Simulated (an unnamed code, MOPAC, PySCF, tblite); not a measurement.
Breaking a bond: H₄OSi, SMILES O[SiH3]. The O2–H6 bond (O2 also carries Si; H6 carries nothing else) is varied alone, starting from the PBE0/def2-TZVP optimised geometry.

NEVPT2 = unnamed code with SC NEVPT2 on CASSCF(2,2)/cc-pVTZ, frozen core; PM7, restricted, heats of formation (MOPAC); RKS-PBE = unnamed code with restricted PBE/cc-pVTZ; GFN2-xTB, 300 K electronic temperature (tblite); RKS-B3LYP/6-311+G** = restricted B3LYP/6-311+G**, spherical d run with PySCF.

Energies are in kJ/mol, each relative to the lowest point of its own curve near equilibrium.

```
R / Å  NEVPT2    PM7  RKS-PBE  GFN2-xTB  RKS-B3LYP/6-311+G**
-----  ------  -----  -------  --------  -------------------
0.77    151.3   58.8    153.5         ?                148.4
0.81     85.5      ?     87.4      71.0                 83.0
0.86     34.1      ?     35.5      25.8                 32.4
0.91      8.0    4.9      8.7       4.7                  7.1
0.92      5.1    3.4      5.7       2.7                  4.4
0.96      0.0    0.1      0.0       0.0                  0.0
0.98        ?    0.0        ?       1.4                  1.0
1.01      5.1    1.0      4.1       6.2                  5.7
1.06     19.4      ?     17.1      19.6                 20.5
1.10     35.6   18.4     32.1      33.8                 36.9
1.18     76.5   47.0     69.9      67.9                 77.5
1.30    148.3  105.9    136.0     125.7                147.4
1.42    222.2  175.7    203.5     185.2                218.7
1.59    317.7  278.7    291.9     264.5                312.2
1.73    382.2  358.8    354.8     321.4                379.4
1.91    443.3  449.4    422.0     381.5                452.2
2.13    488.4  539.7    485.1     436.5                522.4
2.33    510.1  604.1    527.9     472.1                571.4
2.62    524.5  673.9    571.8     506.1                623.4
2.85    529.1  714.5    595.7     522.6                652.6
3.35    532.5  774.1    627.0     539.9                692.6
```

Task: What belongs in the gaps?

Result: 
- 0.77, GFN2-xTB: 132.2
- 0.81, PM7: 36.4
- 0.86, PM7: 16.7
- 0.98, NEVPT2: 0.7
- 0.98, RKS-PBE: 0.3
- 1.06, PM7: 8.4

The restricted form behind PM7, RKS-PBE, RKS-B3LYP/6-311+G** keeps the bonding electrons paired and can't separate into open-shell fragments.
